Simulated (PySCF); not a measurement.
C₃H₁₁ClSi₂, SMILES [Si@](C)(Cl)(CC)[SiH3]. Heavy atoms are numbered as in [CH3:1][CH2:2][Si@@:3]([CH3:4])([SiH3:5])[Cl:6]. Hydrogens are named by the atom that carries them.

Geometry: r2SCAN-D4/def2-SVP. The structure was generated by enumeration; whether it is a known compound was not checked. One conformer was computed; it need not be the lowest.

All values below come from PBE0/def2-TZVP run with PySCF.

Atomic charges (e), one atom of each kind:

```tsv
atom	IAO	meta-Löwdin
C1 (CH3)	-0.42	-0.33
C2 (CH2)	-0.55	-0.44
Si3	0.85	0.75
C4 (CH3)	…	-0.60
Si5 (SiH3)	…	0.17
Cl6	…	-0.34
H on C1	0.14	0.11
H on C2	0.15	0.12
H on C4	…	0.14
H on Si5	…	-0.07
```

**Question.** Some entries are withheld; supply them. (An estimate is asked for; the answer gives what the named calculation found.)

**Answer.** 
- C4 (CH3), IAO: -0.73
- Si5 (SiH3), IAO: 0.26
- Cl6, IAO: -0.35
- H on C4, IAO: 0.17
- H on Si5, IAO: -0.09

**Question.** Give the Mayer and Wiberg (Löwdin basis) orders of the bonds. (The exact figures need the calculation; the answer reports its results.)

**Answer.** 
```
bond     Mayer  Wiberg
-------  -----  ------
C1–C2     0.99    1.31
C2–Si3    0.98    1.11
Si3–C4    0.98    1.20
Si3–Si5   0.96    1.06
Si3–Cl6   1.09    1.67
```
